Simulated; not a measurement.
# Mg on Pt(111): change of the work function, part 2 of 4

How does Mg on the fcc site change the work function of Pt(111) as the layer fills?

Plane-wave DFT, PBE, built-in PAW.

So far, work function, upper face (eV): step 2 (the clean slab) 5.70.

## Step 3: The covered slab, k-mesh 4×4×1, coverage 0.111 ML

System of this step: Mg/Pt(111). The cell holds 37 atoms: 36 Pt and 1 Mg. Cell: a = 8.316 Å, b = 8.316 Å, c = 27.268 Å, α = 90.0°, β = 90.0°, γ = 60.0°. Vacuum lies along c.

The clean slab as it ended is repeated in the plane and the adsorbate is set on one face; the cell's size fixes the coverage, and the k-mesh shrinks with it to keep the sampling density about even. Adsorbate and upper layers relax, since the dipole depends on the height.

The input, input.yaml:

```yaml
crystal:
  lattice:
    - [8.3155757468, 1.0e-10, 0.0]
    - [4.1577878733, 7.2014998438, 0.0]
    - [0.0, 0.0, 27.2675080478]
  atoms:
    - { symbol: Pt, position: [0.0, 0.0, 0.3300631647] }
    - { symbol: Pt, position: [0.1111111111, 0.1111111111, 0.4130635273] }
    - { symbol: Pt, position: [0.2222222222, 0.2222222222, 0.4976608983] }
    - { symbol: Pt, position: [0.0, 0.0, 0.5833130562] }
    - { symbol: Pt, position: [0.0, 0.3333333333, 0.3300631647] }
    - { symbol: Pt, position: [0.1111111111, 0.4444444444, 0.4130635273] }
    - { symbol: Pt, position: [0.2222222222, 0.5555555556, 0.4976608983] }
    - { symbol: Pt, position: [0.0, 0.3333333333, 0.5833130562] }
    - { symbol: Pt, position: [0.0, 0.6666666667, 0.3300631647] }
    - { symbol: Pt, position: [0.1111111111, 0.7777777778, 0.4130635273] }
    - { symbol: Pt, position: [0.2222222222, 0.8888888889, 0.4976608983] }
    - { symbol: Pt, position: [0.0, 0.6666666667, 0.5833130562] }
    - { symbol: Pt, position: [0.3333333333, 0.0, 0.3300631647] }
    - { symbol: Pt, position: [0.4444444444, 0.1111111111, 0.4130635273] }
    - { symbol: Pt, position: [0.5555555556, 0.2222222222, 0.4976608983] }
    - { symbol: Pt, position: [0.3333333333, 0.0, 0.5833130562] }
    - { symbol: Pt, position: [0.3333333333, 0.3333333333, 0.3300631647] }
    - { symbol: Pt, position: [0.4444444444, 0.4444444444, 0.4130635273] }
    - { symbol: Pt, position: [0.5555555556, 0.5555555556, 0.4976608983] }
    - { symbol: Pt, position: [0.3333333333, 0.3333333333, 0.5833130562] }
    - { symbol: Pt, position: [0.3333333333, 0.6666666667, 0.3300631647] }
    - { symbol: Pt, position: [0.4444444444, 0.7777777778, 0.4130635273] }
    - { symbol: Pt, position: [0.5555555556, 0.8888888889, 0.4976608983] }
    - { symbol: Pt, position: [0.3333333333, 0.6666666667, 0.5833130562] }
    - { symbol: Pt, position: [0.6666666667, 0.0, 0.3300631647] }
    - { symbol: Pt, position: [0.7777777778, 0.1111111111, 0.4130635273] }
    - { symbol: Pt, position: [0.8888888889, 0.2222222222, 0.4976608983] }
    - { symbol: Pt, position: [0.6666666667, 0.0, 0.5833130562] }
    - { symbol: Pt, position: [0.6666666667, 0.3333333333, 0.3300631647] }
    - { symbol: Pt, position: [0.7777777778, 0.4444444444, 0.4130635273] }
    - { symbol: Pt, position: [0.8888888889, 0.5555555556, 0.4976608983] }
    - { symbol: Pt, position: [0.6666666667, 0.3333333333, 0.5833130562] }
    - { symbol: Pt, position: [0.6666666667, 0.6666666667, 0.3300631647] }
    - { symbol: Pt, position: [0.7777777778, 0.7777777778, 0.4130635273] }
    - { symbol: Pt, position: [0.8888888889, 0.8888888889, 0.4976608983] }
    - { symbol: Pt, position: [0.6666666667, 0.6666666667, 0.5833130562] }
    - { symbol: Mg, position: [0.1111111111, 0.1111111111, 0.6699368353] }
kpoints:
  mp_grid: { grid: [4, 4, 1] }
hamiltonian:
  xc: pbe
scf:
  occupations: { method: fermi_dirac, width: 0.1 }
  convergence: { dr2_threshold: 1.0e-08 }
efield:
  axis: 3
  dipole_correction: true
  ramp_position: 0.97
  ramp_width: 0.06
relax:
  f_tol: 0.02
  max_steps: 60
  constraints:
    - { sites: [0, 1, 4, 5, 8, 9, 12, 13, 16, 17, 20, 21, 24, 25, 28, 29, 32, 33] }
output:
  write_potential: true
  write_density: true
  volumetric_format: npy
```

Launch:

```
$ dft run input.yaml --threads 4 --pin off --max-ram 16384MiB --backend cpu --events-out ev --progress --plain --runs-dir out
```

Numbers of over 12 decimals in the logs are rounded to 6 here.

Output:

```text
[...]
Crystal: 37 atoms, lattice volume = 1632.904 Å³
Basis set: ecut = 420 eV, 31915 PW (Γ), exchange–correlation on 120×120×384 points (8 copies of the dense FFT grid, shifted against one another)
Bands: 395, of which v1, the nominal top of the filled ones, is band 329 counted from 1 (328 counted from 0)
Symmetry: 6 space group operations
[...]
k-points: 4 of 16 (time reversal used)
[...]
SCF iter   1: F=—  HF=-452743.796918 eV  |F-HF|=—  |Δ(HF+E_count)|=         —  Δρ=5.30e-3  dr2=3.16e0  ethr=1.77e-3  p=0.426 e·Å  D=4.72e-2 V/Å  ΔV_dip=-1.29 eV  dr2_dipole=7.18e-1  V_vac-E_F(+/−)=3.94/5.22 eV  ⟨swp⟩=7.0  Hψ=6260  notcnv=0  defer=119
[...]
SCF iter  13: F=-452743.784617 eV  HF=-452743.784617 eV  |F-HF|=6.81e-9  |Δ(HF+E_count)|=   2.64e-8  Δρ=2.76e-7  dr2=4.47e-9  ethr=1.52e-12  p=0.618 e·Å  D=6.85e-2 V/Å  ΔV_dip=-1.87 eV  dr2_dipole=8.40e-10  V_vac-E_F(+/−)=3.80/5.67 eV  ⟨swp⟩=8.8  Hψ=9887  notcnv=0
SCF 1 converged in 13 iterations: F = -452743.784617 eV  dr2 = 4.47e-9
[...]
relax step   1: F+E_penalty+E_count = -452743.78461668 eV  Δ(F+E_penalty+E_count) = +0.000e0 eV  max|allowed force component| = 1.597e0 eV/Å  Δτ_max = 0.0000 Å  (13 SCF iters, accepted)
[...]
SCF iter  12: F=-452744.106741 eV  HF=-452744.106741 eV  |F-HF|=6.23e-9  |Δ(HF+E_count)|=   1.37e-8  Δρ=2.43e-7  dr2=2.26e-9  ethr=1.52e-12  p=0.630 e·Å  D=6.99e-2 V/Å  ΔV_dip=-1.90 eV  dr2_dipole=1.85e-10  V_vac-E_F(+/−)=3.76/5.66 eV  ⟨swp⟩=8.0  Hψ=9028  notcnv=0
SCF 2 converged in 12 iterations: F = -452744.106741 eV  dr2 = 2.26e-9
relax step   2: F+E_penalty+E_count = -452744.10674078 eV  Δ(F+E_penalty+E_count) = -3.221e-1 eV  max|allowed force component| = 8.188e-1 eV/Å  Δτ_max = 0.1983 Å  (12 SCF iters, accepted)
SCF iter   1: F=—  HF=-452744.148720 eV  |F-HF|=—  |Δ(HF+E_count)|=         —  Δρ=1.85e-3  dr2=9.20e-2  ethr=2.82e-4  p=0.630 e·Å  D=6.99e-2 V/Å  ΔV_dip=-1.90 eV  dr2_dipole=3.96e-3  V_vac-E_F(+/−)=3.76/5.67 eV  ⟨swp⟩=6.5  Hψ=4250  notcnv=0  defer=134
[...]
SCF iter  12: F=-452744.134822 eV  HF=-452744.134822 eV  |F-HF|=6.64e-9  |Δ(HF+E_count)|=   2.28e-8  Δρ=2.22e-7  dr2=1.76e-9  ethr=1.52e-12  p=0.604 e·Å  D=6.69e-2 V/Å  ΔV_dip=-1.82 eV  dr2_dipole=7.58e-12  V_vac-E_F(+/−)=3.84/5.66 eV  ⟨swp⟩=9.0  Hψ=9668  notcnv=0
SCF 3 converged in 12 iterations: F = -452744.134822 eV  dr2 = 1.76e-9
[...]
relax step   3: F+E_penalty+E_count = -452744.13482166 eV  Δ(F+E_penalty+E_count) = -2.808e-2 eV  max|allowed force component| = 7.035e-1 eV/Å  Δτ_max = 0.1969 Å  (12 SCF iters, accepted)
[...]
relax step   4: F+E_penalty+E_count = -452744.16414886 eV  Δ(F+E_penalty+E_count) = -2.933e-2 eV  max|allowed force component| = 5.239e-2 eV/Å  Δτ_max = 0.0561 Å  (10 SCF iters, accepted)
SCF iter   1: F=—  HF=-452744.166075 eV  |F-HF|=—  |Δ(HF+E_count)|=         —  Δρ=2.03e-4  dr2=8.24e-4  ethr=8.02e-7  p=0.615 e·Å  D=6.82e-2 V/Å  ΔV_dip=-1.86 eV  dr2_dipole=1.61e-5  V_vac-E_F(+/−)=3.80/5.66 eV  ⟨swp⟩=2.2  Hψ=2722  notcnv=0  defer=128
[...]
SCF iter   9: F=-452744.164378 eV  HF=-452744.164378 eV  |F-HF|=1.22e-8  |Δ(HF+E_count)|=   1.97e-8  Δρ=2.39e-7  dr2=2.41e-9  ethr=1.52e-12  p=0.616 e·Å  D=6.83e-2 V/Å  ΔV_dip=-1.86 eV  dr2_dipole=5.37e-13  V_vac-E_F(+/−)=3.80/5.66 eV  ⟨swp⟩=8.0  Hψ=9145  notcnv=0
SCF 5 converged in 9 iterations: F = -452744.164378 eV  dr2 = 2.41e-9
relax step   5: F+E_penalty+E_count = -452744.16437794 eV  Δ(F+E_penalty+E_count) = -2.291e-4 eV  max|allowed force component| = 8.362e-3 eV/Å  Δτ_max = 0.0059 Å  (9 SCF iters, accepted)
NSCF: frozen V_eff on 4 k-points
[...]
WARN: The output density's exchange-correlation potential varies sharply where the density is thin. Do not read a vacuum level from v_tot or v_xc, or from such a field of the output density. On a cell that repeats whose density bears no net charge and no dipole along the vacuum's axis use v_es (v_loc + v_h of the components); under efield.dipole_correction with no amplitude use v_es + v_field, which holds any externa [...]
SCF converged after 9 iterations
Free energy (F): -452744.164378 eV
[...]
Internal energy: -452742.220992 eV  (E = F + TS)
E sigma→0 (E₀):  -452743.192685 eV
Entropy (-TS):   -1.943386 eV (-52.524 meV/atom)
Fermi energy:    4.709309 eV
Dipole field:    D = 0.068271 V/Å  (p = 0.616078 e·Å, saw-weighted, corrected)
Work function:   Φ+ = 3.7990 eV   Φ− = 5.6606 eV
[...]
--- Forces (eV/Å), atoms counted from 1 ---
  atom   1  Pt     0.00546016     0.00315243    -0.49043761
  atom   2  Pt     0.00000000    -0.00000000     0.60027854
  atom   3  Pt     0.00246088     0.00142079    -0.00360083
  atom   4  Pt    -0.00724214    -0.00418125     0.00140553
  atom   5  Pt     0.00000000    -0.00630485    -0.49043761
  atom   6  Pt     0.00561401     0.02372749     0.49810049
  atom   7  Pt    -0.00163332     0.00094300    -0.00100465
  atom   8  Pt    -0.00000000     0.00836250     0.00140553
  atom   9  Pt    -0.01263203     0.00729311    -0.49214462
  atom  10  Pt    -0.01774160    -0.01672562     0.49810049
  atom  11  Pt     0.00000000    -0.00284158    -0.00360083
  atom  12  Pt    -0.00256250     0.00147946    -0.00521284
  atom  13  Pt    -0.00546016     0.00315243    -0.49043761
  atom  14  Pt     0.02335562    -0.00700187     0.49810049
  atom  15  Pt     0.00000000    -0.00188599    -0.00100465
  atom  16  Pt     0.00724214    -0.00418125     0.00140553
  atom  17  Pt    -0.00408644    -0.00235931    -0.47208748
  atom  18  Pt     0.00000000    -0.00000000     0.50736004
  atom  19  Pt     0.00163332     0.00094300    -0.00100465
  atom  20  Pt     0.00142273     0.00082141    -0.00104826
  atom  21  Pt    -0.00000000     0.00471862    -0.47208748
  atom  22  Pt     0.01774160    -0.01672562     0.49810049
  atom  23  Pt     0.00214752    -0.00123987     0.00065614
  atom  24  Pt     0.00000000    -0.00164282    -0.00104826
  atom  25  Pt     0.00000000    -0.01458621    -0.49214462
  atom  26  Pt    -0.02335562    -0.00700187     0.49810049
  atom  27  Pt    -0.00246088     0.00142079    -0.00360083
  atom  28  Pt     0.00000000    -0.00295892    -0.00521284
  atom  29  Pt     0.00408644    -0.00235931    -0.47208748
  atom  30  Pt    -0.00561401     0.02372749     0.49810049
  atom  31  Pt    -0.00000000     0.00247974     0.00065614
  atom  32  Pt    -0.00142273     0.00082141    -0.00104826
  atom  33  Pt     0.01263203     0.00729311    -0.49214462
  atom  34  Pt     0.00000000    -0.00000000     0.29625856
  atom  35  Pt    -0.00214752    -0.00123987     0.00065614
  atom  36  Pt     0.00256250     0.00147946    -0.00521284
  atom  37  Mg    -0.00000000     0.00000000    -0.00209864
  max |Σ_I F_I| component: 2.24e-5 eV/Å
--- Band table (eV) ---
  k-point 0: bands = [... 325 lower, 4.3389, 4.3389, 4.3521, 4.3566, 4.3566, 4.3668, 4.3668, 4.4054, ... 62 higher]
  k-point 1: bands = [... 325 lower, 4.5600, 4.5693, 4.5754, 4.6103, 4.6673, 4.7027, 4.7177, 4.7719, ... 62 higher]
  k-point 2: bands = [... 325 lower, 4.6952, 4.6963, 4.7044, 4.7107, 4.7149, 4.8919, 4.9976, 5.0008, ... 62 higher]
  k-point 3: bands = [... 325 lower, 4.5913, 4.7118, 4.7613, 4.7945, 4.8072, 4.8198, 4.8338, 4.8540, ... 62 higher]
--- Relaxed structure (5 steps of the walk, 5 accepted, 0 SCFs on fresh bases) ---
  F+E_penalty+E_count = -452744.16437794 eV   max|allowed force component| = 8.362e-3 eV/Å
  atoms:
    - { symbol: Pt, position: [1.111111328069972e-11, 1.1111113280699722e-11, 0.330063] }
    - { symbol: Pt, position: [0.111111, 0.111111, 0.413064] }
    - { symbol: Pt, position: [0.221990, 0.221990, 0.498170] }
    - { symbol: Pt, position: [-0.00273126, -0.00273126, 0.585087] }
    - { symbol: Pt, position: [1.1111112030448567e-11, 0.333333, 0.330063] }
    - { symbol: Pt, position: [0.111111, 0.444444, 0.413064] }
    - { symbol: Pt, position: [0.222470, 0.555432, 0.497933] }
    - { symbol: Pt, position: [-0.00273126, 0.338796, 0.585087] }
    - { symbol: Pt, position: [-2.2222224060897133e-11, 0.666667, 0.330063] }
    - { symbol: Pt, position: [0.111111, 0.777778, 0.413064] }
    - { symbol: Pt, position: [0.221990, 0.889354, 0.498170] }
    - { symbol: Pt, position: [-9.828520941607133e-5, 0.666716, 0.583624] }
    - { symbol: Pt, position: [0.333333, 1.111111328069972e-11, 0.330063] }
    - { symbol: Pt, position: [0.444444, 0.111111, 0.413064] }
    - { symbol: Pt, position: [0.555432, 0.222470, 0.497933] }
    - { symbol: Pt, position: [0.338796, -0.00273126, 0.585087] }
    - { symbol: Pt, position: [0.333333, 0.333333, 0.330063] }
    - { symbol: Pt, position: [0.444444, 0.444444, 0.413064] }
    - { symbol: Pt, position: [0.555432, 0.555432, 0.497933] }
    - { symbol: Pt, position: [0.333665, 0.333665, 0.584018] }
    - { symbol: Pt, position: [0.333333, 0.666667, 0.330063] }
    - { symbol: Pt, position: [0.444444, 0.777778, 0.413064] }
    - { symbol: Pt, position: [0.555336, 0.888999, 0.497658] }
    - { symbol: Pt, position: [0.333665, 0.666003, 0.584018] }
    - { symbol: Pt, position: [0.666667, -2.2222204306928902e-11, 0.330063] }
    - { symbol: Pt, position: [0.777778, 0.111111, 0.413064] }
    - { symbol: Pt, position: [0.889354, 0.221990, 0.498170] }
    - { symbol: Pt, position: [0.666716, -9.828520941606916e-5, 0.583624] }
    - { symbol: Pt, position: [0.666667, 0.333333, 0.330063] }
    - { symbol: Pt, position: [0.777778, 0.444444, 0.413064] }
    - { symbol: Pt, position: [0.888999, 0.555336, 0.497658] }
    - { symbol: Pt, position: [0.666003, 0.333665, 0.584018] }
    - { symbol: Pt, position: [0.666667, 0.666667, 0.330063] }
    - { symbol: Pt, position: [0.777778, 0.777778, 0.413064] }
    - { symbol: Pt, position: [0.888999, 0.888999, 0.497658] }
    - { symbol: Pt, position: [0.666716, 0.666716, 0.583624] }
    - { symbol: Mg, position: [0.111111, 0.111111, 0.657717] }
```

Elapsed: 15 min, on 4 threads of Arm Neoverse V1, shared host; peak memory 11 GiB.

The steps of the relaxation:

```tsv
step	energy less that of the first step (eV)	largest force component (eV/Å)
1	0.0000	1.5970
2	-0.3221	0.8188
3	-0.3502	0.7035
4	-0.3795	0.0524
5	-0.3798	0.0084
```

The run keeps the 6 symmetry operations that it works with, so distortions that break them were not tested.

The atoms that moved most (Å):

```tsv
atom	dx	dy	dz	length
Mg37	0.000	0.000	-0.333	0.333
Pt16	0.034	-0.020	0.048	0.062
Pt4	-0.034	-0.020	0.048	0.062
Pt8	0.000	0.039	0.048	0.062
Pt24	0.000	-0.005	0.019	0.020
Pt20	0.004	0.002	0.019	0.020
Pt32	-0.004	0.002	0.019	0.020
Pt27	0.003	-0.002	0.014	0.014
```

Final coordinates:

```cif
data_structure
_symmetry_space_group_name_H-M 'P 1'
_symmetry_Int_Tables_number 1
_cell_length_a 8.3156
_cell_length_b 8.3156
_cell_length_c 27.2675
_cell_angle_alpha 90.000
_cell_angle_beta 90.000
_cell_angle_gamma 60.000
_cell_volume 1632.90
loop_
_atom_site_label
_atom_site_type_symbol
_atom_site_fract_x
_atom_site_fract_y
_atom_site_fract_z
_atom_site_occupancy
Pt1 Pt 0.00000 0.00000 0.33006 1
Pt2 Pt 0.11111 0.11111 0.41306 1
Pt3 Pt 0.22199 0.22199 0.49817 1
Pt4 Pt 0.99727 0.99727 0.58509 1
Pt5 Pt 0.00000 0.33333 0.33006 1
Pt6 Pt 0.11111 0.44444 0.41306 1
Pt7 Pt 0.22247 0.55543 0.49793 1
Pt8 Pt 0.99727 0.33880 0.58509 1
Pt9 Pt 0.00000 0.66667 0.33006 1
Pt10 Pt 0.11111 0.77778 0.41306 1
Pt11 Pt 0.22199 0.88935 0.49817 1
Pt12 Pt 0.99990 0.66672 0.58362 1
Pt13 Pt 0.33333 0.00000 0.33006 1
Pt14 Pt 0.44444 0.11111 0.41306 1
Pt15 Pt 0.55543 0.22247 0.49793 1
Pt16 Pt 0.33880 0.99727 0.58509 1
Pt17 Pt 0.33333 0.33333 0.33006 1
Pt18 Pt 0.44444 0.44444 0.41306 1
Pt19 Pt 0.55543 0.55543 0.49793 1
Pt20 Pt 0.33367 0.33367 0.58402 1
Pt21 Pt 0.33333 0.66667 0.33006 1
Pt22 Pt 0.44444 0.77778 0.41306 1
Pt23 Pt 0.55534 0.88900 0.49766 1
Pt24 Pt 0.33367 0.66600 0.58402 1
Pt25 Pt 0.66667 0.00000 0.33006 1
Pt26 Pt 0.77778 0.11111 0.41306 1
Pt27 Pt 0.88935 0.22199 0.49817 1
Pt28 Pt 0.66672 0.99990 0.58362 1
Pt29 Pt 0.66667 0.33333 0.33006 1
Pt30 Pt 0.77778 0.44444 0.41306 1
Pt31 Pt 0.88900 0.55534 0.49766 1
Pt32 Pt 0.66600 0.33367 0.58402 1
Pt33 Pt 0.66667 0.66667 0.33006 1
Pt34 Pt 0.77778 0.77778 0.41306 1
Pt35 Pt 0.88900 0.88900 0.49766 1
Pt36 Pt 0.66672 0.66672 0.58362 1
Mg37 Mg 0.11111 0.11111 0.65772 1
```

This step gave:

```
energy at zero smearing        : -452743.1927 eV
work function, upper face      : 3.799 eV
work function, lower face      : 5.661 eV
dipole along the normal        : 0.6161 e·Å
step between the vacuum levels : -1.862 eV
```

Running mean over 2.263 Å of the planar mean; the ramp of the sawtooth is left out. Table of electron's electrostatic potential energy less the Fermi level by z:

```tsv
z (Å)	electron's electrostatic potential energy less the Fermi level (eV)
3.5	5.66
4.0	5.66
4.5	5.66
5.0	5.66
5.5	5.65
6.0	5.60
6.5	5.41
7.0	4.58
7.5	1.20
8.0	-4.97
8.5	-9.98
9.0	-11.6
9.5	-11.9
10.0	-12.1
10.5	-12.1
11.0	-12.2
11.5	-12.1
12.0	-11.7
12.5	-11.6
13.0	-11.8
13.5	-12.1
14.0	-11.7
14.5	-11.0
15.0	-11.0
15.5	-11.5
16.0	-11.5
16.5	-9.83
17.0	-5.06
17.5	0.324
18.0	2.76
18.5	3.14
19.0	3.34
19.5	3.62
20.0	3.74
20.5	3.78
21.0	3.79
21.5	3.80
22.0	3.80
22.5	3.80
23.0	3.80
23.5	3.80
24.0	3.80
```

The relaxation took 5 steps and lowered the energy by 0.38 eV; the largest force on the free atoms ends at 0.0084 eV/Å.

The covered face has 3.80 eV, -1.90 eV against the clean one; the bare back face has moved by -0.01 eV, a measure of how thin the slab is.

(Continued in part 3 of 4.)

[Logs are printed without paths, hosts, clocks, repeated set-up lines and the standing remarks that a program may print on its own settings, such as how far it seeks lower states.]

[Hosts, paths, dates, database ids (printed as entryN), source tags and the programs' standing remarks are cut or masked in the printed files.]

[Maps of the electrostatic potential energy from the program leave out the sawtooth potential of an applied field or a dipole correction, so their vacuum need not be flat; planar profiles and work functions include it.]
